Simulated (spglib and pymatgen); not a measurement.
Nb$_{2}$PC structure problem

A powder of Nb2PC is hexagonal.

Simulated powder pattern, Cu Kα1, λ = 1.54056 Å (kinematic, ideal powder, no thermal factors, no anomalous dispersion; the 18 strongest lines at most, above 1 %, up to 2θ = 90°):

| 2θ (°) | I/Imax (%) |
|---|---|
| 15.28 | 7.9 |
| 30.85 | 12 |
| 31.08 | 28 |
| 32.04 | 25 |
| 39.02 | 100 |
| 44.35 | 11 |
| 47.02 | 8.8 |
| 55.29 | 27 |
| 57.44 | 9.4 |
| 64.66 | 8.8 |
| 64.79 | 3.4 |
| 64.96 | 11 |
| 65.35 | 3.2 |
| 69.74 | 17 |
| 75.45 | 13 |
| 81.93 | 5.1 |
| 83.82 | 3.2 |
| 89.79 | 2.6 |

Question: Index the lines and give the lattice centring and cell parameters.

Answer: Centring P, a = 3.320 Å, b = 3.320 Å, c = 11.585 Å, α = 90.00°, β = 90.00°, γ = 120.00°. Lines: 15.28° (0002), 30.85° (0004), 31.08° (1 0 -1 0), 32.04° (1 0 -1 1), 39.02° (1 0 -1 3), 44.35° (1 0 -1 4), 47.02° (0006), 55.29° (1 1 -2 0), 57.44° (1 0 -1 6), 64.66° (1 1 -2 4), 64.79° (2 0 -2 0), 64.96° (1 0 -1 7), 65.35° (2 0 -2 1), 69.74° (2 0 -2 3), 75.45° (1 1 -2 6), 81.93° (1 0 -1 9), 83.82° (2 0 -2 6), 89.79° (1 1 -2 8). The structure behind the pattern has space group P6₃/mmc (No. 194); the lines alone need not fix it.

Structure: Materials Project mp-9987, relaxed with DFT. Worked out with spglib and pymatgen to 0.01 Å.
